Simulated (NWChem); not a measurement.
Molecule: CHF2NOSi; SMILES [Si]1(F)(F)N=CO1

```xyz
7

F      0.0018    -1.2816     1.2773
Si    -0.0646    -0.3338     0.0000
F      0.0018    -1.2816    -1.2773
N     -1.1353     1.0501     0.0000
C     -0.0274     1.6995     0.0000
O      1.1080     0.9258     0.0000
H      0.1195     2.7894     0.0000
```
Atoms are numbered in this order, from 1.

Computed with NWChem. Medium grid unless said otherwise, to which SCAN and Minnesota functionals are sensitive. The geometry was optimised at PBE0/def2-SVP. Total energies of different functionals are on different scales.

```
level                                             energy (Ha)  highest occupied level (eV)  orbital gap (eV)  dipole (D)
------------------------------------------------  -----------  ---------------------------  ----------------  ----------
B3LYP/def2-SVP                                      -657.6272                        -8.32              7.13        1.15
PBE/def2-SVP                                        -657.0983                          ___              4.93        1.07
MN15-L/def2-SVP                                     -657.1843                        -7.72              6.24        1.19
LC-BLYP (range parameter 0.33 per bohr)/def2-SVP    -656.7896                       -10.86             12.13        1.12
OLYP/def2-SVP                                       -657.5156                        -6.83              5.02        1.06
M06/def2-SVP                                        -657.4549                        -8.78              7.73        1.26
revPBE/def2-SVP                                     -657.4355                        -6.87              4.97        1.06
```

### Question
What belongs in the gaps?

### Answer

- PBE/def2-SVP, highest occupied level (eV): -6.93
